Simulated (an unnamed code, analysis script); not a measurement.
## Free-standing square Cr monolayer, spacing 2.432 Å: energy and field at fixed moment, checked by hand

Runs at fixed total moment give both an energy and the field that holds the moment. Check by hand that one is the integral of the other for a free-standing square Cr monolayer, spacing 2.432 Å, and predict a withheld energy.

Main program and level: unnamed code; PBE, PAW set soft_1.

## Step 1: Set-up

The cell holds 1 atom: 1 Cr. Its edges and angles: a = 2.432 Å, b = 2.432 Å, c = 14.000 Å, α = 90.0°, β = 90.0°, γ = 90.0°. An idealised lattice of chosen spacing, in vacuum. Vacuum lies along c.

## Step 2: One of the runs

Contents of input.yaml:

```yaml
crystal:
  lattice:
    - [2.432, 0.0, 0.0]
    - [0.0, 2.432, 0.0]
    - [0.0, 0.0, 14.0]
  atoms:
    - { symbol: Cr, position: [0.0, 0.0, 0.5], spin: 0.227 }
magnetization:
  spin_polarized: true
  initial_magnetization: 0.227
  spin_locking: { lock_magnetization: hard }
kpoints:
  mp_grid: { grid: [22, 22, 1] }
hamiltonian:
  xc: pbe
  pseudopotentials: { kind: paw, paw: { folder: soft_1 } }
scf:
  occupations: { method: fermi_dirac, width: 0.1 }
  max_iter: 120
  convergence: { dr2_threshold: 1.0e-08 }
  lower_state_search: "off"
basis:
  ecutwfc: 420.0
```

Launch:

```console
> dft run input.yaml --threads 1 --pin off --max-ram 2560MiB --backend cpu --events-out ev --progress --plain --runs-dir out
```

Numbers of over 12 decimals in the logs are rounded to 6 here.

Log:

```text
Engine: dft, aarch64-unknown-linux-gnu
Pseudopotentials: kind: paw
Pseudopotential: Cr, paw, valence charge 14, recommended cutoff 420 eV (normal), soft_1/Cr.paw
Functional definition: PBE
  parameter kappa = 0.804
  parameter beta = 0.066725
  exchange = pbe_x(kappa = kappa, mu = beta*pi^2/3)
  correlation = pbe_c(beta = beta)
Crystal: 1 atoms, lattice volume = 82.805 Å³
[...]
E_nonlocal   = 45.508042
  E_hartree    = 3266.840337
  E_xc         = -112.179395
  E_vxc        = -142.425616  (∫ρ·V_xc dr)
  E_paw        = -1220.984853  (= ΣΔE_a)
  E_vpaw       = -273.968230  (= ΣTr[D̂ρ^β])
  E_aug_tail   = 0.000870  (compensation charges beyond the density's cutoff)
  E_ewald      = 1234.775667
  E_smearing   = -0.080075  (= −TS)
  E_closure    = 0.000000  (closes the sum)
  Σ components = -3375.035339   (vs F -3375.035339, Δ=0.00e0)
[key lines of the parts left out:]
SCF converged after 10 iterations
Magnetization: 0.2270 μB (7.1135 up, 6.8865 down)
Free energy (F): -3375.035339 eV
Fermi energy:    -1.376603 (↑ -1.382743, ↓ -1.370462) eV
```

Wall time 8.2 s (1 thread of Arm Neoverse V1, shared host); peak memory 0.37 GiB.

## Step 3: The table

The runs differ in the fixed total moment M alone. Energies count from a run without spin. The field is B = (E_F↑ − E_F↓)/2μB.

| M (μB a cell) | E (meV a cell) | B (T) |
| --- | --- | --- |
| 0.227 | -0.73 | -106 |
| 0.455 | -2.59 | -169 |
| 0.682 | -5.12 | -216 |
| 0.909 | -8.25 | -257 |
| 1.136 | -11.63 | -242 |
| 1.364 | -14.15 | -122 |
| 1.591 | -14.53 | 68 |
| 1.818 | -12.38 | 257 |
| 2.045 | -7.64 | 476 |
| 2.273 | ? | 797 |
| 2.5 | 14.07 | 1280 |

Wanted: E at M = 2.273 μB.

## Step 4: The relation

Moving δN electrons from the down to the up channel costs (E_F↑ − E_F↓) δN and raises M by 2 μB δN, so dE/dM = (E_F↑ − E_F↓)/2μB = B, and one tesla is 0.05788 meV per μB. Between neighbours the trapezoid rule gives ΔE ≈ ½ (B₁ + B₂) ΔM × 0.05788:

| from M | to M | ΔE by the rule (meV) | ΔE of the runs (meV) |
| --- | --- | --- | --- |
| 0.227 | 0.455 | -1.82 | -1.86 |
| 0.455 | 0.682 | -2.53 | -2.53 |
| 0.682 | 0.909 | -3.11 | -3.13 |
| 0.909 | 1.136 | -3.28 | -3.38 |
| 1.136 | 1.364 | -2.40 | -2.52 |
| 1.364 | 1.591 | -0.35 | -0.38 |
| 1.591 | 1.818 | 2.14 | 2.15 |
| 1.818 | 2.045 | 4.82 | 4.74 |
| 2.045 | 2.273 | 8.40 | ? |
| 2.273 | 2.5 | 13.65 | ? |

So E(2.273) ≈ -7.64 + ½ × (476 + 797) × 0.228 × 0.05788 = 0.7599 meV.

## Step 5: Where the field vanishes

B changes sign from negative to positive between 1.364 and 1.591 μB, a minimum of E. Linear interpolation puts B = 0 at M = 1.364 + 122 × 0.227 / 190 = 1.51 μB.

## Step 6: What came out

| Property | Result |
| --- | --- |
| predicted energy | 0.760 meV |
| computed energy | 0.620 meV |
| moment at B = 0, by hand and by a free run | 1.51 and 1.51 μB |

**Reading.** The rule predicts 0.7599 meV, and the run gave 0.6202 meV; the trapezoid rule takes B as linear between the points. A free run settled at 1.51 μB, against 1.51 μB by hand. Only parallel starts were used; spin–orbit coupling and spin fluctuations are left out. Energies are free energies at a smearing of 0.1 eV, and with partly filled levels differences shift, at times strongly, as the smearing goes to zero. The cell was taken as built, with atoms unrelaxed. In doubt: the program's search for lower states was switched off, so a lower magnetic state than those reached may exist.

[Logs and program files are shortened in this print: banners, set-up blocks, solver, clock and traceback lines can be left out without a mark of their own.]

[Logs are printed without paths, hosts, clocks, repeated set-up lines and the standing remarks that a program may print on its own settings, such as how far it seeks lower states.]

[Hosts, paths, dates, database ids (printed as entryN), source tags and the programs' standing remarks are cut or masked in the printed files.]
